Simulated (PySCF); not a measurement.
Gas-phase reaction: 3 SiCl3NH2 = 2 N + 3 SiHCl3 + NH3

Computed with PySCF and rigid-rotor harmonic-oscillator thermochemistry at 1 bar. † marks an energy on the PBE0/def2-TZVP geometry and frequencies; other levels use their own. 6-31G* has spherical d functions here. Open shells (unrestricted): N (multiplicity 4); the rest are closed-shell singlets. B3LYP is the form with VWN-RPA correlation. SiCl3NH2: computed as isolated molecules; such fragments, hydroxides, amides, oligomers or adducts are transient or little studied in the gas. The harmonic model lacks anharmonicity and excited electronic states, which grow with temperature; levels with a mode under 35 cm⁻¹ are left out. Internal rotation in SiCl3NH2 is treated as a harmonic vibration of one conformer, which makes the entropy rough.

ΔH° and ΔS° at 298 K: B3LYP/6-31G* 1150 kJ, 367 J/K; B3LYP/def2-TZVP† 1189 kJ, 363 J/K; BLYP/def2-TZVP† 1195 kJ, 363 J/K.

Problem. With the heat capacities included, give log10 K (1 bar) at 600, 800, 1000, 1800, 2000 K from B3LYP/6-31G*, B3LYP/def2-TZVP†, BLYP/def2-TZVP†.

Solution. 
| T (K) | B3LYP/6-31G* | B3LYP/def2-TZVP† | BLYP/def2-TZVP† |
|---|---|---|---|
| 600 | -81.0 | -84.7 | -85.2 |
| 800 | -56.1 | -58.9 | -59.3 |
| 1000 | -41.2 | -43.5 | -43.8 |
| 1800 | -14.9 | -16.3 | -16.4 |
| 2000 | -11.7 | -12.9 | -13.0 |
